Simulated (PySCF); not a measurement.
Gas-phase reaction: GeH₂F₂ + 4 F = GeF₄ + 2 HF

Computed with PySCF (xtb for GFN2) and rigid-rotor harmonic-oscillator thermochemistry at 1 bar. † marks an energy on the PBE0/def2-TZVP geometry and frequencies; other levels use their own. MP2 freezes the core. 6-31G* has spherical d functions here. Open shells (unrestricted): F (multiplicity 2, electronic degeneracy 6); the rest are closed-shell singlets. GFN2 has no spin-polarisation term. Spin-orbit splitting is ignored; it lowers the true energy and changes the entropy of F. B3LYP is the form with VWN-RPA correlation. Ge: all electrons, no relativistic terms. GeH₂F₂: computed as isolated molecules; such fragments, hydroxides, amides, oligomers or adducts are transient or little studied in the gas. MP2 isn't extrapolated to the basis-set limit; its ΔH°(298 K) is -1463.5 kJ in def2-SVP and -1578.3 kJ in def2-TZVPP. The harmonic model lacks anharmonicity and excited electronic states, which grow with temperature; levels with a mode under 35 cm⁻¹ are left out.

```csv
level,"ΔE electronic, kJ","ΔH°(298 K), kJ","ΔS°(298 K), J/K","ΔG°(600 K), kJ"
B3LYP/6-31G*,-1380,-1363,-268,-1202
GFN2-xTB,-1231,-1215,-257,-1060
HF/6-31G*,-891,-872,-271,-709
M06-2X/def2-TZVP†,-1519,-1501,-269,-1339
MP2/def2-SVP†,-1482,-1464,-269,-1302
PBE/def2-SVP,-1511,-1493,-266,-1333
PBE0/def2-QZVP†,-1473,-1454,-269,-1292
PBE0/def2-SVP†,-1414,-1395,-269,-1233
r2SCAN/def2-TZVP†,-1482,-1463,-269,-1301
ωB97M-V/def2-TZVP†,-1482,-1464,-269,-1302
ωB97X-V/def2-TZVP†,-1474,-1455,-269,-1294
```
ΔH° is lowest at M06-2X/def2-TZVP† and highest at HF/6-31G*. No reference value is set beside these.
